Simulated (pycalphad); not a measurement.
Computed with pycalphad from the COST 507 light-alloy database (1999), at 1 atm. These are 1990s assessments: newer ones move some temperatures and phases. Phase fractions are per mole of atoms. Kinetics are ignored, which matters at the lower temperatures.

Q: Give the equilibrium state of Cu-24.71Al (wt.%) at 550 K.

A: 
```
T = 550.00 K, P = 101325 Pa, N = 1 mol of atoms
G = -39862 J/mol, H = -14602 J/mol, S = 45.93 J/(mol K)  (SER reference)
chemical potentials (J/mol): Cu -45421, Al -32672
phase             fraction      x(Cu)      x(Al)
ALCU_ZETA           0.7200     0.5500     0.4500
ALCU_DELTA          0.2800     0.6000     0.4000
```

Q: Give the equilibrium state of Cu-24.71Al (wt.%) at 1075 K.

A: ALCU_EPSILON, fraction 0.981, with 24.6 Al wt.%; LIQUID, fraction 0.019, with 32.3 Al wt.%.

Database names, with the compositions (at.%) that they take in these runs: ALCU_EPSILON: Cu 56 Al 43; ALCU_ZETA: Cu 55 Al 45; ALCU_DELTA: Cu 60 Al 40.
